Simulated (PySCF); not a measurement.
Gas-phase reaction: 2 InHCl2 + Cl2 ⇌ 2 InCl2 + 2 HCl

Method: PySCF energies plus ideal-gas RRHO corrections (1 bar). † marks an energy on the PBE0/def2-TZVP geometry and frequencies. CCSD(T) freezes the core. Open shells (unrestricted): InCl2 (multiplicity 2); the rest are closed-shell singlets. B3LYP is the form with VWN-RPA correlation. In: scalar-relativistic def2 core potential, no spin-orbit coupling. InHCl2, InCl2: computed as isolated molecules; such fragments, hydroxides, amides, oligomers or adducts are transient or little studied in the gas. CCSD(T) isn't extrapolated to the basis-set limit; its ΔH°(298 K) is -78.3 kJ in def2-SVP and -57.5 kJ in def2-TZVPP. The harmonic model lacks anharmonicity and excited electronic states, which grow with temperature; levels with a mode under 35 cm⁻¹ are left out. Soft modes under 120 cm⁻¹ make the harmonic entropy rough for InHCl2, InCl2.

ΔH° and ΔS° at 298 K: B3LYP/def2-TZVP† -80 kJ, 152 J/K; BLYP/def2-TZVP† -91 kJ, 152 J/K; CCSD(T)/def2-SVP† -78 kJ, 152 J/K; CCSD(T)/def2-TZVPP† -57 kJ, 152 J/K.

**Question.** With the heat capacities included, give log10 K (1 bar) at 500, 1200, 1400, 1800, 2500 K from B3LYP/def2-TZVP†, BLYP/def2-TZVP†, CCSD(T)/def2-SVP†, CCSD(T)/def2-TZVPP†.

**Answer.** 
| T (K) | B3LYP/def2-TZVP† | BLYP/def2-TZVP† | CCSD(T)/def2-SVP† | CCSD(T)/def2-TZVPP† |
|---|---|---|---|---|
| 500 | 16.3 | 17.4 | 16.1 | 13.9 |
| 1200 | 11.2 | 11.6 | 11.1 | 10.2 |
| 1400 | 10.6 | 11.0 | 10.5 | 9.8 |
| 1800 | 9.8 | 10.1 | 9.7 | 9.1 |
| 2500 | 8.9 | 9.2 | 8.9 | 8.5 |
